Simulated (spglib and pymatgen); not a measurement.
Space group Immm (No. 71); a = 2.722 Å, b = 3.805 Å, c = 8.369 Å, α = 90.00°, β = 90.00°, γ = 90.00°

```json
[
 {"atom": "V", "site": "2a", "symmetry": "mmm", "x": "0.0000", "y": "0.0000", "z": "0.0000"},
 {"atom": "Pt", "site": "4i", "symmetry": "mm2", "x": "0.0000", "y": "0.0000", "z": "0.3393"}
]
```

In the conventional cell, repeated periodically, the Pt atom at (0.0000, 0.0000, 0.3393) of the first cell is replaced by Sc; no atom relaxes.

**Question.** Which space group has the crystal after this change?

**Answer.** Orthorhombic, point group mm2 (order 4, from 8), Pearson symbol oP6. Sites in one of the equivalent settings:

Space group Pmm2 (No. 25); a = 2.722 Å, b = 3.805 Å, c = 8.369 Å, α = 90.00°, β = 90.00°, γ = 90.00°

```csv
atom,site,symmetry,x,y,z
V,1a,mm2,0.0000,0.0000,0.0000
Pt,1a,mm2,0.0000,0.0000,0.6607
Pt,1d,mm2,0.5000,0.5000,0.8393
V,1d,mm2,0.5000,0.5000,0.5000
Pt,1d,mm2,0.5000,0.5000,0.1607
Sc,1a,mm2,0.0000,0.0000,0.3393
```

The structure is the DFT-relaxed one (GGA, GGA+U or r2SCAN) of Materials Project entry mp-12108. Worked out with spglib and pymatgen to 0.01 Å.
